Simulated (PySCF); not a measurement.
Gas-phase reaction: 3 F + 2 SiHCl + 2 SiH₂Cl ⇌ 3 SiH₂F + SiCl₄

Energies from PySCF (xtb for GFN2), thermal terms from the rigid-rotor harmonic-oscillator model, ideal gas at 1 bar. † marks an energy on the PBE0/def2-TZVP geometry and frequencies; other levels use their own. CCSD(T) freezes the core. 6-31G* has spherical d functions here. Open shells (unrestricted): F (multiplicity 2), SiH₂Cl (multiplicity 2), SiH₂F (multiplicity 2); the rest are closed-shell singlets. GFN2 has no spin-polarisation term. Spin-orbit splitting is ignored; it lowers the true energy and changes the entropy of F. SiHCl, SiH₂Cl, SiH₂F: computed as isolated molecules; such fragments, hydroxides, amides, oligomers or adducts are transient or little studied in the gas. CCSD(T) isn't extrapolated to the basis-set limit.

CCSD(T)/def2-TZVPP† gives ΔH°(298 K) = -1565 kJ.

### Question
What do HF/def2-TZVP†, GFN2-xTB, HF/6-31G* give?

### Answer
HF/def2-TZVP†: -1250 kJ; GFN2-xTB: -1425 kJ; HF/6-31G*: -1167 kJ. For scale, ΔH°(298 K) is -1565 kJ at this level, -1583 kJ at ωB97M-V/def2-TZVP†, and runs from -1856 to -1167 kJ over the 20 levels computed.
